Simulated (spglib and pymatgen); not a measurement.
Film: HfZrW4, F-43m (No. 216), a = b = c = 7.6130 Å, α = β = γ = 90.00°.

Substrate: GaN, P6₃mc (No. 186), a = b = 3.1889 Å, c = 5.1924 Å, α = β = 90.00°, γ = 120.00°; face (001).

Task: How well do low-index faces of HfZrW4 match GaN (001)? Give a small common cell within about 3 % in length and 1 % in angle.

Result: One answer among several that fit: lattice matching after Zur and McGill, cells up to 250 Å², about 3 % in length and 1 % in angle, strain as put on the film; geometry alone, chemistry at the interface ignored.

| film face | film meshes | substrate meshes | area (Å²) | side 1 (Å) | side 2 (Å) | angle (°) | strain 1 (%) | strain 2 (%) |
|---|---|---|---|---|---|---|---|---|
| (001) | 3 | 10 | 88.1 | 5.52 | 15.94 | 90.0 | +2.6 | -1.3 |
| (110) | 3 | 14 | 123.3 | 5.52 | 22.32 | 90.0 | +2.6 | -2.3 |
| (111) | 1 | 3 | 26.4 | 5.52 | 5.52 | 60.0 | +2.6 | +2.6 |
| (211) | none | – | – | – | – | – | – | – |

GaN: The structure is the DFT-relaxed one (GGA, GGA+U or r2SCAN) of Materials Project entry mp-804.

Structure: Materials Project mp-1224067, relaxed with DFT. (spglib and pymatgen; tolerance 0.01 Å.)
